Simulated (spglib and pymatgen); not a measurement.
Simulated powder pattern, Cu Kα, λ = 1.54184 Å (kinematic, ideal powder, no thermal factors, no anomalous dispersion; the 14 strongest lines at most, above 1 %, up to 2θ = 90°):

| 2θ (°) | I/Imax (%) |
|---|---|
| 24.68 | 55 |
| 32.66 | 9.6 |
| 35.87 | 62 |
| 36.55 | 17 |
| 37.56 | 100 |
| 46.87 | 39 |
| 52.14 | 20 |
| 53.68 | 14 |
| 60.40 | 27 |
| 60.85 | 15 |
| 66.46 | 19 |
| 68.45 | 12 |
| 72.70 | 15 |
| 80.79 | 20 |

Q: Pick the candidate that matches the pattern.
(A) Fe(SiP)4, P1 (No. 1), a = 4.8685 Å, b = 5.5377 Å, c = 6.0547 Å, α = 85.37°, β = 68.38°, γ = 70.41°
(B) DyFeSi, P4/nmm, origin choice 1 (No. 129), a = b = 4.0392 Å, c = 6.3844 Å, α = β = γ = 90.00°
(C) Dy(FeSi)2, I4/mmm (No. 139), a = b = 3.8770 Å, c = 9.8345 Å, α = β = γ = 90.00°
(D) DySi3Ir, I4mm (No. 107), a = b = 4.1692 Å, c = 9.7771 Å, α = β = γ = 90.00°

A: C, Dy(FeSi)2, I4/mmm (No. 139), a = b = 3.8770 Å, c = 9.8345 Å, α = β = γ = 90.00°

Other candidates: Fe(SiP)4, DFT-relaxed, Materials Project mp-9198; DyFeSi, DFT-relaxed, Materials Project mp-22698; DySi3Ir, DFT-relaxed, Materials Project mp-1070146.

Coordinates from mp-4939 of the Materials Project (computed, not measured). By spglib and pymatgen, symprec 0.01 Å.
